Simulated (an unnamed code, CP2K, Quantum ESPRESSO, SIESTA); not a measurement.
Code comparison for CdPbF6 (P1, 8 atoms in the cell)

Relaxation of cell and atoms.

```
CdPbF6
1.0
    2.64395     1.52649     5.11194
   -2.64395     1.52649     5.11194
    0.00000    -3.05297     5.11194
Cd Pb F
1 1 6
Direct
  0.50875   0.50116   0.49611
  0.00110   0.99800   0.00216
  0.23730   0.60887   0.91307
  0.75486   0.39240   0.08758
  0.91460   0.24163   0.60508
  0.07982   0.75804   0.40344
  0.60308   0.91667   0.23472
  0.40049   0.08322   0.75784
```

Shared settings, as the unnamed code writes them: kpoints.mp_grid.grid = 3 3 3; scf.occupations.method = fermi_dirac; scf.occupations.width = 0.0007 Ry. Potentials and cutoffs stand in the table.

```
code                                                                                                                                 model  final volume (Å³/atom)  gap on the mesh (eV)       cutoff
----------------  ------------------------------------------------------------------------------------------------------------------------  ----------------------  --------------------  -----------
Quantum ESPRESSO                                                                       LDA (PZ), GBRV 1.5 ultrasoft (LDA) pseudopotentials                   14.30                 2.233        40 Ry
unnamed                                                                                                LDA (PW92), PAW files made with PBE                   14.36                 2.266      30.9 Ry
SIESTA            LDA PW92, numerical atomic orbitals TZP, PseudoDojo LDA standard norm-conserving potentials (rewritten from UPF to PSML)                   12.97                 1.980  grid 400 Ry
CP2K                                                  LDA (Pade form), GPW, DZVP-MOLOPT-SR-GTH basis, GTH-PADE potentials (GTH_POTENTIALS)                   14.08                 2.553  grid 550 Ry
```

Gaps are read on the mesh.

On the unnamed code's run: spin-orbit coupling is off.

The spread over the programs that give each value: final volume within 1.39 Å³/atom; gap on the mesh within 0.573 eV.

SIESTA and CP2K use small atom-centred bases, whose incompleteness enters pressures, forces and empty levels differently from a plane-wave cutoff. The same LDA comes in different parametrisations, which differ slightly. The programs treat the finite-basis stress differently while the cell relaxes: the unnamed code adds an estimate of it.

The starting cell comes from a database of computed structures (which also holds hypothetical and non-ambient phases and stackings), without a prior relaxation at this level. Its atoms were displaced at random from the sites of space group no. 148.

Keys are those of the unnamed code.
